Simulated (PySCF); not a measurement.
Gas-phase reaction: AlCl₃ + 2 H ⇌ AlH₂Cl + 2 Cl

Computed with PySCF and rigid-rotor harmonic-oscillator thermochemistry at 1 bar. † marks an energy on the PBE0/def2-TZVP geometry and frequencies. MP2 freezes the core. Open shells (unrestricted): H (multiplicity 2), Cl (multiplicity 2, electronic degeneracy 6); the rest are closed-shell singlets. Spin-orbit splitting is ignored; it lowers the true energy and changes the entropy of Cl. B3LYP is the form with VWN-RPA correlation. AlH₂Cl: computed as isolated molecules; such fragments, hydroxides, amides, oligomers or adducts are transient or little studied in the gas. MP2 isn't extrapolated to the basis-set limit; its ΔH°(298 K) is 297.8 kJ in def2-SVP and 325.2 kJ in def2-TZVPP. The harmonic model lacks anharmonicity and excited electronic states, which grow with temperature; levels with a mode under 35 cm⁻¹ are left out.

ΔH° and ΔS° at 298 K: B3LYP/def2-TZVP† 240 kJ, 47 J/K; MP2/def2-TZVPP† 325 kJ, 47 J/K; PBE0/def2-SVP† 290 kJ, 47 J/K; ωB97M-V/def2-TZVP† 287 kJ, 47 J/K.

Q: With the heat capacities included, give log10 K (1 bar) at 500, 600, 1200, 1800, 2500 K from B3LYP/def2-TZVP†, MP2/def2-TZVPP†, PBE0/def2-SVP†, ωB97M-V/def2-TZVP†.

A: 
```csv
T (K),B3LYP/def2-TZVP†,MP2/def2-TZVPP†,PBE0/def2-SVP†,ωB97M-V/def2-TZVP†
500,-22.8,-31.6,-28.0,-27.6
600,-18.7,-26.1,-23.0,-22.7
1200,-8.6,-12.3,-10.7,-10.6
1800,-5.3,-7.7,-6.7,-6.6
2500,-3.4,-5.2,-4.5,-4.4
```
